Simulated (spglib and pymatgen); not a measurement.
```cif
data_Al9Lu3Ni6
_chemical_formula_sum 'Lu3 Al9 Ni6'
_space_group_name_H-M_alt 'P6/mmm'
_space_group_IT_number 191
_space_group_name_Hall '-P 6 2'
_cell_length_a 8.86315
_cell_length_b 8.86315
_cell_length_c 4.02255
_cell_angle_alpha 90.000
_cell_angle_beta 90.000
_cell_angle_gamma 120.000
loop_
_atom_site_label
_atom_site_type_symbol
_atom_site_symmetry_multiplicity
_atom_site_Wyckoff_symbol
_atom_site_fract_x
_atom_site_fract_y
_atom_site_fract_z
_atom_site_occupancy
Lu1 Lu 1 a 0.00000 0.00000 0.00000 1
Lu2 Lu 2 d 0.33333 0.66667 0.50000 1
Al1 Al 3 f 0.00000 0.50000 0.00000 1
Al2 Al 6 k 0.29804 0.29804 0.50000 1
Ni1 Ni 6 l 0.18064 0.36127 0.00000 1
```

**Question.** Describe the stacking of atomic layers parallel to (001) and the surface mesh of an ideal cut.

**Answer.** Surface mesh 8.863 Å × 8.863 Å, angle 120.0°, area 68.03 Å². The stacking repeats (up to a lateral shift) every 4.023 Å. Layers (atoms within 0.1 Å grouped), per mesh:

```
layer  height (Å)       atoms  gap to next (Å)
-----  ----------  ----------  ---------------
1            0.00     Al6 Lu2             2.01
2            2.01  Al3 Lu Ni6             2.01
```

Structure: Materials Project mp-1189515, relaxed with DFT. Analysis: spglib and pymatgen, 0.01 Å.
